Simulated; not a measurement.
DFT, PBE, plane waves, the program's default PAW files: Ru(0001) slab of 4 layers, 1x1, C adatom, atoms displaced (Ru4C), unrelaxed, 5 atoms. Basis and mesh were picked for this test and aren't claimed converged.

| Quantity | Value |
|---|---|
| cell | 2.71, 2.71, 18.02 Å; 90, 90, 60° |
| distance to the nearest atom | 2.03 to 2.63 Å |
| task | single point |
| k mesh | 10×10×1 |
| hamiltonian.xc | pbe |
| kind of files | paw |
| scf.occupations.method | gaussian |
| scf.occupations.width | 0.1 eV |
| scf.initial_density.chi_scale | 0.1 |
| output.forces | true |
| binding of workers (--pin) | off |
| k-point pools (--kpoint-pools) | 1 |
| memory maximum (--max-ram) | 8GiB |
| accuracy | medium (default) |
| basis.precision | auto (default) |
| basis.xc_grid | 2 (default) |
| scf.eigensolver.kind | auto (default) |
| scf.convergence.dr2_threshold | 1e-07 (default) |
| scf.lower_state_search | light (default) |
| k-points after symmetry | 52 |
| bands at the start | 41 |
| electrons | 68 |
| plane waves at Γ | 2275 |
| cutoff (eV) | 420 |
| FFT grid | 20×20×125 |
| symmetry operations | 1 |

One run each.

All on 4 threads. Base settings, kept where nothing else is said: scf.mixing.algorithm = auto (default), scf.mixing.preconditioner = auto (default), scf.algorithm = auto (default) (scf.mixing.beta, scf.mixing.ndim, scf.mixing.q_tf not set). The settings tried:…
- scf.mixing.algorithm = broyden, scf.mixing.beta = 1
- scf.mixing.algorithm = broyden, scf.mixing.preconditioner = kerker, scf.mixing.q_tf = 0.5 1/Å
- scf.mixing.algorithm = anderson, scf.mixing.ndim = 1
- scf.mixing.algorithm = anderson, scf.mixing.ndim = 4
- scf.mixing.preconditioner = ldos
- scf.mixing.preconditioner = local_kerker
- scf.mixing.preconditioner = none
- scf.mixing.preconditioner = kerker
- scf.mixing.algorithm = anderson
- scf.mixing.ndim = 4
- scf.mixing.algorithm = broyden, scf.mixing.preconditioner = none
- scf.mixing.algorithm = anderson, scf.mixing.ndim = 16
- scf.mixing.algorithm = broyden
- scf.mixing.algorithm = msr1
- scf.mixing.algorithm = broyden, scf.mixing.beta = 0.1
- scf.mixing.algorithm = broyden, scf.mixing.preconditioner = kerker, scf.mixing.q_tf = 1.5 1/Å
- scf.algorithm = direct_min
- scf.mixing.algorithm = broyden, scf.mixing.preconditioner = kerker
- scf.mixing.ndim = 16
- scf.mixing.algorithm = broyden, scf.mixing.beta = 0.7
- the base settings
- scf.mixing.algorithm = broyden, scf.mixing.beta = 0.3
- scf.mixing.preconditioner = kerker_dos

Task: Predict which of these converge in the fewest SCF iterations (all cycles of the run, searches included).

Result: Fewest SCF iterations (all cycles of the run, searches included), with those close behind: scf.algorithm = direct_min (9); scf.mixing.algorithm = broyden, scf.mixing.beta = 0.7 (12). Most among those that reach the base run's result: scf.mixing.preconditioner = kerker_dos (34); scf.mixing.algorithm = broyden, scf.mixing.preconditioner = kerker (33); scf.mixing.preconditioner = kerker (32). No count from: scf.mixing.algorithm = anderson, scf.mixing.ndim = 1 (unfinished when stopped at the time that we allowed, after 39 SCF iterations (all cycles of the run, searches included)). All the others converged.

```csv
setting,"SCF iterations (all cycles of the run, searches included)",applications of H to a band,end
scf.algorithm = direct_min,9,301851,converged
"scf.mixing.algorithm = broyden, scf.mixing.beta = 0.7",12,66129,converged
the base settings,13,93942,converged
scf.mixing.algorithm = msr1,13,93942,converged
scf.mixing.preconditioner = ldos,13,93942,converged
scf.mixing.ndim = 4,13,99910,converged
scf.mixing.ndim = 16,13,94352,converged
scf.mixing.algorithm = broyden,15,106556,converged
scf.mixing.algorithm = anderson,15,107205,converged
"scf.mixing.algorithm = broyden, scf.mixing.beta = 0.3",15,56976,converged
"scf.mixing.algorithm = broyden, scf.mixing.beta = 1",15,106556,converged
"scf.mixing.algorithm = anderson, scf.mixing.ndim = 4",15,110514,converged
"scf.mixing.algorithm = anderson, scf.mixing.ndim = 16",15,106090,converged
"scf.mixing.algorithm = broyden, scf.mixing.preconditioner = none",19,211655,converged
"scf.mixing.algorithm = broyden, scf.mixing.preconditioner = kerker, scf.mixing.q_tf = 0.5 1/Å",19,143536,converged
"scf.mixing.algorithm = broyden, scf.mixing.beta = 0.1",20,72340,converged
scf.mixing.preconditioner = local_kerker,21,107439,converged
"scf.mixing.algorithm = broyden, scf.mixing.preconditioner = kerker, scf.mixing.q_tf = 1.5 1/Å",25,87729,converged
scf.mixing.preconditioner = none,26,224545,converged
scf.mixing.preconditioner = kerker,32,99186,converged
"scf.mixing.algorithm = broyden, scf.mixing.preconditioner = kerker",33,103183,converged
scf.mixing.preconditioner = kerker_dos,34,108009,converged
```

An iteration's cost differs between solvers, so these counts don't give the time.

Keys are those of the program.
